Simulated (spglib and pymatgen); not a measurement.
```cif
data_In6Mg3Se12
_chemical_formula_sum 'Mg3 In6 Se12'
_space_group_name_H-M_alt 'R-3m :H'
_space_group_IT_number 166
_space_group_name_Hall '-R 3 2"'
_cell_length_a 4.09193
_cell_length_b 4.09193
_cell_length_c 40.48194
_cell_angle_alpha 90.000
_cell_angle_beta 90.000
_cell_angle_gamma 120.000
loop_
_atom_site_label
_atom_site_type_symbol
_atom_site_symmetry_multiplicity
_atom_site_Wyckoff_symbol
_atom_site_fract_x
_atom_site_fract_y
_atom_site_fract_z
_atom_site_occupancy
Mg1 Mg 3 a 0.00000 0.00000 0.00000 1
In1 In 6 c 0.00000 0.00000 0.23800 1
Se1 Se 6 c 0.00000 0.00000 0.12518 1
Se2 Se 6 c 0.00000 0.00000 0.29988 1
```

Problem. Which lines does a powder of this crystal give with Cu Kα radiation (λ = 1.54184 Å)?

Solution. Simulated powder pattern, Cu Kα, λ = 1.54184 Å (kinematic, ideal powder, no thermal factors, no anomalous dispersion; the 30 strongest lines at most, above 1 %, up to 2θ = 90°):

| 2θ (°) | d (Å) | I/Imax (%) | hkl |
|---|---|---|---|
| 13.12 | 6.747 | 24 | (0006) |
| 19.74 | 4.498 | 31 | (0009) |
| 25.23 | 3.530 | 11 | (1 0 -1 1) |
| 25.52 | 3.491 | 100 | (0 1 -1 2) |
| 26.65 | 3.345 | 15 | (1 0 -1 4) |
| 27.47 | 3.246 | 19 | (0 1 -1 5) |
| 29.56 | 3.022 | 14 | (1 0 -1 7) |
| 30.80 | 2.903 | 34 | (0 1 -1 8) |
| 33.20 | 2.699 | 8.0 | (0 0 0 15) |
| 35.16 | 2.553 | 37 | (0 1 -1 11) |
| 38.49 | 2.339 | 17 | (1 0 -1 13) |
| 43.97 | 2.059 | 20 | (1 0 -1 16) |
| 44.27 | 2.046 | 67 | (1 1 -2 0) |
| 45.91 | 1.976 | 43 | (0 1 -1 17) |
| 48.91 | 1.862 | 16 | (1 1 -2 9) |
| 49.95 | 1.826 | 19 | (1 0 -1 19) |
| 51.79 | 1.765 | 14 | (2 0 -2 2) |
| 54.90 | 1.672 | 6.4 | (2 0 -2 8) |
| 56.44 | 1.630 | 10 | (1 1 -2 15) |
| 57.75 | 1.596 | 8.5 | (2 0 -2 11) |
| 65.68 | 1.422 | 14 | (2 0 -2 17) |
| 68.93 | 1.362 | 7.2 | (0 2 -2 19) |
| 70.32 | 1.339 | 8.2 | (1 0 -1 28)+(2 1 -3 1) |
| 70.46 | 1.336 | 11 | (1 2 -3 2) |
| 75.54 | 1.259 | 7.6 | (1 2 -3 11) |
| 81.27 | 1.184 | 6.5 | (2 1 -3 16) |
| 81.48 | 1.181 | 11 | (3 0 -3 0) |
| 82.66 | 1.167 | 15 | (1 2 -3 17) |
| 85.66 | 1.134 | 8.1 | (2 1 -3 19) |
| 86.37 | 1.126 | 6.5 | (1 1 -2 30) |

The structure is the DFT-relaxed one (GGA, GGA+U or r2SCAN) of Materials Project entry mp-1222200. Analysis: spglib and pymatgen, 0.01 Å.
